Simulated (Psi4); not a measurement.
Interaction energy at the lowest point of the other level's approach curve of weakly bound pairs, at PBE and at SAPT0.

Values in kJ/mol, from Psi4. Where two bases are given, the first is that of PBE. SAPT0 is a level with its own limits. The orientations were chosen at GFN2-xTB, which favours that level's own wells.

```json
[
 {"system": "CC#N.S=C=S singlet", "basis": "def2-TZVP / jun-cc-pVDZ", "PBE": "-0.4", "SAPT0": "-5.6", "PBE − SAPT0": "5.2"},
 {"system": "FB(F)F.FC(F)F singlet", "basis": "def2-TZVP / jun-cc-pVDZ", "PBE": "-2.8", "SAPT0": "-5.6", "PBE − SAPT0": "2.8"},
 {"system": "CO.O=C=O singlet", "basis": "def2-TZVP / jun-cc-pVDZ", "PBE": "-5.1", "SAPT0": "-8.1", "PBE − SAPT0": "3.0"},
 {"system": "CC.FF singlet", "basis": "def2-TZVP / jun-cc-pVDZ", "PBE": "-0.9", "SAPT0": "-0.7", "PBE − SAPT0": "-0.2"},
 {"system": "CCl.Cl singlet", "basis": "def2-TZVP / jun-cc-pVDZ", "PBE": "-10.7", "SAPT0": "-10.4", "PBE − SAPT0": "-0.2"},
 {"system": "O=CO.S=C=S singlet", "basis": "def2-TZVP / jun-cc-pVDZ", "PBE": "-2.9", "SAPT0": "-6.5", "PBE − SAPT0": "3.6"},
 {"system": "C=O.O=S=O singlet", "basis": "def2-TZVP / jun-cc-pVDZ", "PBE": "-14.2", "SAPT0": "-19.8", "PBE − SAPT0": "5.6"},
 {"system": "C.CC#N singlet", "basis": "def2-TZVP / jun-cc-pVDZ", "PBE": "-2.0", "SAPT0": "-2.6", "PBE − SAPT0": "0.6"},
 {"system": "[GeH4].[SiH4] singlet", "basis": "def2-TZVP / jun-cc-pVDZ", "PBE": "-0.8", "SAPT0": "-0.8", "PBE − SAPT0": "0.1"},
 {"system": "BrBr.FB(F)F singlet", "basis": "def2-TZVP / jun-cc-pVDZ", "PBE": "-0.6", "SAPT0": "-0.9", "PBE − SAPT0": "0.3"},
 {"system": "CC.ClB(Cl)Cl singlet", "basis": "def2-TZVP / jun-cc-pVDZ", "PBE": "-0.5", "SAPT0": "-3.5", "PBE − SAPT0": "3.0"}
]
```

Task: What do these rows say about the size and sign of the difference from SAPT0?

Result: The mean difference from SAPT0 is 2.2 kJ/mol (median 2.8) and the mean absolute one 2.2 kJ/mol (median 2.8); PBE lies above in 9 and below in 2 of 11 cases. It is closest for [GeH4].[SiH4] singlet (0.1), CC.FF singlet (-0.2), CCl.Cl singlet (-0.2) and furthest off for C=O.O=S=O singlet (5.6), CC#N.S=C=S singlet (5.2), O=CO.S=C=S singlet (3.6).
